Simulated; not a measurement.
H₂Cl₂NTi (SMILES [NH2][Ti]([Cl])[Cl]), doublet, at a GFN2-xTB geometry (such geometries of metal compounds can be far from the true shape) (the multiplicity is a formal guess). Base run: B3LYP/cc-pVDZ.

Geometry (Å):
```xyz
6

Ti     0.2533    -0.0824     0.1897
Cl    -1.1903    -1.4986    -0.4681
Cl    -0.0741     1.9098    -0.4788
N      1.6656    -0.5416     1.2474
H      2.3884     0.0903     1.5941
H      1.8753    -1.4766     1.5990
```
Charge 0, spin multiplicity 2.
Orbitals are unrestricted.
All else is at the program's defaults.

Each row names what was changed in the base input (with any setting that the change needs).

```
change                                                                 basis functions       E (Eh)
---------------------------------------------------------------------  ---------------  -----------
base                                                                               103  -1826.05834
basis = jorge-DZP-DKH; relativity = none                                           116  -1824.73860
basis = ANO-RCC-VDZP; relativity = none                                             94  -1823.66423
basis = ANO-RCC-VDZP; relativity = spin-free X2C                                    94  -1833.33617
basis = jorge-DZP-DKH; relativity = spin-free X2C                                  116  -1833.28146
basis = ANO-RCC-VDZP; relativity = spin-free X2C; nucleus = Gaussian                94  -1833.33333
basis = cc-pVDZ-DK; relativity = spin-free X2C; nucleus = Gaussian                 103  -1833.28288
basis = jorge-DZP-DKH; relativity = spin-free X2C; nucleus = Gaussian              116  -1833.27875
basis = cc-pVDZ-DK; relativity = none                                              103  -1823.69079
basis = cc-pVDZ-DK; relativity = spin-free X2C                                     103  -1833.28569
```

Total energies compare only within one method and basis.

The program warned in this series: the basis is contracted for relativity, which the run leaves out.

Basis sets contracted for a relativistic Hamiltonian are a mismatch without it, so the rows without relativity aren't non-relativistic limits. No row has spin-orbit coupling; sets with core potentials leave out the core electrons.
